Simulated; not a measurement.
Input file for the program: R-B3LYP/def2-TZVPPD on CH4S (SMILES CS) with ghost functions, monomers drawn apart or pushed together. Files ending in .json are basis or fitting sets from the Basis Set Exchange.

Input for the program:
```yaml
crystal:
  periodic: [false, false, false]
  atoms:
    - {symbol: C, position_ang: [-0.57694932, 0.45945494, 4.99910466]}
    - {symbol: S, position_ang: [0.51672098, -0.84554778, 5.64786884]}
    - {symbol: H, position_ang: [-1.50153716, 0.04028047, 4.60768509]}
    - {symbol: H, position_ang: [-0.81509757, 1.10685173, 5.84133188]}
    - {symbol: H, position_ang: [-0.07865065, 1.05242675, 4.23438727]}
    - {symbol: H, position_ang: [0.62963658, -1.53674160, 4.50090862]}
basis:
  gaussian:
    orbitals: def2-TZVPPD.json
    ghost_atoms:
      - {symbol: P, position_ang: [0.21242881, -1.01428046, 1.20216667]}
      - {symbol: H, position_ang: [-0.99159670, -0.30691906, 0.95595690]}
      - {symbol: H, position_ang: [1.00744067, 0.15961408, 1.20616193]}
      - {symbol: H, position_ang: [0.44516401, -1.28152359, -0.17060814]}
hamiltonian:
  xc: {name: B3LYP}
scf: {lower_state_search: off}
```

The head of its log:

```
Functional definition: B3LYP
[...]
these checks for a lower state are left out or cut short: stability, starts, cluster_reference, orbital_swaps, neighbouring_geometries, increment
integrals: 0.18 GiB planned
1221 factors; their error is unknown
mean field: 1.37 GiB planned
mean field evaluation 1: about -11934.4992 eV, gradient 4.5e1 eV
mean field evaluation 2: about -11931.0982 eV, gradient 5.5e1 eV
```

### Question
What total energy does the run end on?

### Answer
-438.7537 hartree.
